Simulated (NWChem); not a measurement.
# CH3Cl2Sc; SMILES [Cl][Sc]([Cl])[CH3]

```xyz
7

Sc     0.3878    -0.0008     0.0174
Cl    -0.6052    -2.0574    -0.0130
Cl    -0.6113     2.0524    -0.0119
C      2.5220     0.0088     0.0163
H      2.9280     0.8444     0.6146
H      2.8941     0.1421    -1.0180
H      2.9433    -0.9378     0.3986
```
Atoms are numbered in this order, from 1.

Program: NWChem. All runs use the structure optimised with PBE0/def2-SVP. GIAO values for the isolated, static molecule; σ is the absolute isotropic shielding, δ = σ(reference) − σ with the isolated reference molecule computed at the same levels (13C: tetramethylsilane, 1H: tetramethylsilane).

Task: Predict the results for BHandHLYP/pcSseg-1. Quantities: σ Sc1 (ppm); σ Cl2 (ppm); σ Cl3 (ppm); δ C4 (ppm); δ H5 (rotor mean) (ppm).

Result: 
```yaml
"σ Sc1 (ppm)": 176.5
"σ Cl2 (ppm)": 499.6
"σ Cl3 (ppm)": 499.7
"δ C4 (ppm)": 55.2
"δ H5 (rotor mean) (ppm)": 0.91
```
